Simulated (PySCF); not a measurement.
Gas-phase reaction: 2 C₃H₆ (propylene) + 3 C₄H₂ ⇌ 6 C₃H₃ (propargyl)

Method: PySCF energies plus ideal-gas RRHO corrections (1 bar). The comparison is the NASA 1993 polynomial table, which mixes measured and estimated data. After a fit of one offset per element over all species, the range-separated, M06-2X, PBE0/def2-QZVP and CCSD(T)/def2-TZVPP enthalpies, where run, lie to one side of the table for C₄H₂ (+23 kJ/mol): a fault of the table's entry, another state or a shared error of the levels is possible; this was not checked at source. † marks an energy on the PBE0/def2-TZVP geometry and frequencies; other levels use their own. CCSD(T) freezes the core. 6-31G* has spherical d functions here. Open shells (unrestricted): C₃H₃ (propargyl) (multiplicity 2); the rest are closed-shell singlets. B3LYP is the form with VWN-RPA correlation. CCSD(T) isn't extrapolated to the basis-set limit; its ΔH°(298 K) is 685.2 kJ in def2-SVP and 683.6 kJ in def2-TZVPP. The harmonic model lacks anharmonicity and excited electronic states, which grow with temperature; levels with a mode under 35 cm⁻¹ are left out. Internal rotation in C₃H₆ (propylene) is treated as a harmonic vibration of one conformer, which makes the entropy rough. The table's entry may be an old estimate for C₄H₂, C₃H₃ (propargyl) (not checked at source). Warning, large T1 diagnostic: C₃H₃ (propargyl) (CCSD(T)/def2-SVP†). Warning, spin contamination: C₃H₃ (propargyl) (CCSD(T)/def2-SVP†).

log10 K (1 bar standard state):

```tsv
T (K)	table	B3LYP/6-31G*	BLYP/def2-TZVP†	CCSD(T)/def2-SVP†
1200	-17.5	-11.3	-11.9	-16.0
1600	-10.0	-4.7	-5.4	-8.5
1800	-7.6	-2.6	-3.3	-6.1
2000	-5.6	-0.8	-1.6	-4.1
2500	-2.1	2.2	1.4	-0.6
```
Ten kJ in ΔG° is worth 0.44 decades in K at 1200 K and 0.21 at 2500 K.
